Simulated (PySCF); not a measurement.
Gas-phase reaction: GeSe + 5 F₂ → SeF₆ + GeF₄

Computed with PySCF and rigid-rotor harmonic-oscillator thermochemistry at 1 bar. † marks an energy on the PBE0/def2-TZVP geometry and frequencies; other levels use their own. MP2 and CCSD(T) freeze the core. All species are closed-shell singlets. B3LYP is the form with VWN-RPA correlation. Ge, Se: all electrons, no relativistic terms. MP2 isn't extrapolated to the basis-set limit; its ΔH°(298 K) is -2494.2 kJ in def2-SVP and -2656.5 kJ in def2-TZVPP. CCSD(T) isn't extrapolated to the basis-set limit. The harmonic model lacks anharmonicity and excited electronic states, which grow with temperature; levels with a mode under 35 cm⁻¹ are left out.

```
level               ΔE electronic, kJ  ΔH°(298 K), kJ  ΔS°(298 K), J/K  ΔG°(1400 K), kJ
------------------  -----------------  --------------  ---------------  ---------------
B3LYP/def2-TZVP†                -2405           -2384             -640            -1518
CCSD(T)/def2-SVP†               -2334           -2313             -640            -1447
HF/def2-TZVP†                   -2664           -2643             -640            -1777
M06-2X/def2-TZVP†               -2669           -2649             -640            -1783
MP2/def2-SVP†                   -2515           -2494             -640            -1628
PBE0/def2-QZVP†                 -2524           -2503             -640            -1637
PBE0/def2-TZVP                  -2495           -2474             -640            -1608
LDA/def2-TZVP†                  -2610           -2589             -640            -1723
ωB97M-V/def2-TZVP†              -2521           -2500             -640            -1635
```
ΔH° is lowest at M06-2X/def2-TZVP† and highest at CCSD(T)/def2-SVP†. No reference value is set beside these.
